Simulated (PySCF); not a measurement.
Homolysis of single bonds, series Si F-Cl. Gas-phase values, no solvent. Strings in code marks are SMILES.

These are PBE-D3(BJ)/def2-TZVP // B3LYP-D3(BJ)/def2-TZVP (PySCF 2.14.0) values and carry that method's errors. All candidates: neutral, multiplicity 1. Excitations are Tamm–Dancoff values on a coarser integration grid. The basis has no diffuse functions, so Rydberg states are missing or too high.

```
Quantity               Result
-------------------  --------
LUMO                 -0.60 eV
S1 excitation (TDA)  10.10 eV
HOMO–LUMO gap         9.98 eV
```

### Question
Identify which member has these values.
A) `F[Si](F)(F)Cl`
B) `F[Si](F)(F)F`
C) `Cl[Si](Cl)(Cl)Cl`

### Answer
B, `F[Si](F)(F)F`. The others give `F[Si](F)(F)Cl`: -0.77 eV, 8.34 eV, 8.13 eV; `Cl[Si](Cl)(Cl)Cl`: -1.74 eV, 6.51 eV, 6.37 eV
